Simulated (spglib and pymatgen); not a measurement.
## GdTiGe in I4/mmm

Space group I4/mmm (No. 139); a = b = 4.046 Å, c = 15.534 Å, α = β = γ = 90.00°

```json
[
 {"atom": "Gd", "site": "4e", "symmetry": "4mm", "x": "0.0000", "y": "0.0000", "z": "0.3248"},
 {"atom": "Ti", "site": "4c", "symmetry": "mmm.", "x": "0.0000", "y": "0.5000", "z": "0.0000"},
 {"atom": "Ge", "site": "4e", "symmetry": "4mm", "x": "0.0000", "y": "0.0000", "z": "0.1197"}
]
```

In the conventional cell, repeated periodically, the Ti atom at (0.0000, 0.5000, 0.0000) of the first cell is removed; no atom relaxes.

Q: Give the symmetry of the changed crystal and its independent sites.

A: Orthorhombic, point group mmm (order 8, from 16), Pearson symbol oP11. Geometry alone; nothing is said of energy. Sites in one of the equivalent settings:

Space group Pmmm (No. 47); a = b = 4.0457 Å, c = 15.5339 Å, α = β = γ = 90.00°

| atom | site | symmetry | x | y | z |
|---|---|---|---|---|---|
| Gd | 2t | mm2 | 0.5000 | 0.5000 | 0.1752 |
| Gd | 2q | mm2 | 0.0000 | 0.0000 | 0.3248 |
| Ti | 1b | mmm | 0.5000 | 0.0000 | 0.0000 |
| Ge | 2q | mm2 | 0.0000 | 0.0000 | 0.1197 |
| Ge | 2t | mm2 | 0.5000 | 0.5000 | 0.3803 |
| Ti | 1d | mmm | 0.5000 | 0.0000 | 0.5000 |
| Ti | 1g | mmm | 0.0000 | 0.5000 | 0.5000 |

Structure: Materials Project mp-20070, relaxed with DFT. (spglib and pymatgen; tolerance 0.01 Å.)
